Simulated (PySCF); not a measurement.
Gas-phase reaction: 5 SiH2F → SiF3 + 2 HF + 4 SiH2

Method: PySCF energies (xtb for GFN2) plus ideal-gas RRHO corrections (1 bar). † marks an energy on the PBE0/def2-TZVP geometry and frequencies; other levels use their own. MP2 freezes the core. 6-31G* has spherical d functions here. Open shells (unrestricted): SiH2F (multiplicity 2), SiF3 (multiplicity 2); the rest are closed-shell singlets. GFN2 has no spin-polarisation term. B3LYP is the form with VWN-RPA correlation. SiH2F: computed as isolated molecules; such fragments, hydroxides, amides, oligomers or adducts are transient or little studied in the gas. MP2 isn't extrapolated to the basis-set limit.

HF/6-31G* gives ΔH°(298 K) = 579 kJ.

Task: What do GFN2-xTB, MP2/def2-TZVPP†, B3LYP/def2-TZVP† give?

Result: GFN2-xTB: 605 kJ; MP2/def2-TZVPP†: 495 kJ; B3LYP/def2-TZVP†: 477 kJ. For scale, ΔH°(298 K) is 579 kJ at this level, 428 kJ at ωB97M-V/def2-TZVP†, and runs from 403 to 605 kJ over the 20 levels computed († marks an energy on the PBE0/def2-TZVP geometry).
